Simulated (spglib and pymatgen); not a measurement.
A powder of CaZn$_{2}$ is hexagonal.

Simulated powder pattern, Cu Kα, λ = 1.54184 Å (kinematic, ideal powder, no thermal factors, no anomalous dispersion; the 18 strongest lines at most, above 1 %, up to 2θ = 90°):

```csv
2θ (°),I/Imax (%)
18.33,31
20.45,12
21.01,13
32.03,14
36.16,42
38.31,97
38.63,100
41.60,26
42.78,36
45.81,15
49.07,17
59.81,18
61.30,22
66.24,27
66.98,27
76.73,11
80.08,10
82.02,19
```

Task: Index the lines and give the lattice centring and cell parameters.

Result: Centring P, a = 5.588 Å, b = 5.588 Å, c = 8.684 Å, α = 90.00°, β = 90.00°, γ = 120.00°. Lines: 18.33° (1 0 -1 0), 20.45° (0002), 21.01° (1 0 -1 1), 32.03° (1 1 -2 0), 36.16° (1 0 -1 3), 38.31° (1 1 -2 2), 38.63° (2 0 -2 1), 41.60° (0004), 42.78° (2 0 -2 2), 45.81° (1 0 -1 4), 49.07° (2 0 -2 3), 59.81° (2 1 -3 3), 61.30° (3 0 -3 2), 66.24° (2 0 -2 5), 66.98° (2 2 -4 0), 76.73° (2 0 -2 6), 80.08° (4 0 -4 1), 82.02° (2 2 -4 4). The structure behind the pattern has space group P6₃/mmc (No. 194); the lines alone need not fix it.

Structure: Materials Project mp-13364, relaxed with DFT. Worked out with spglib and pymatgen to 0.01 Å.
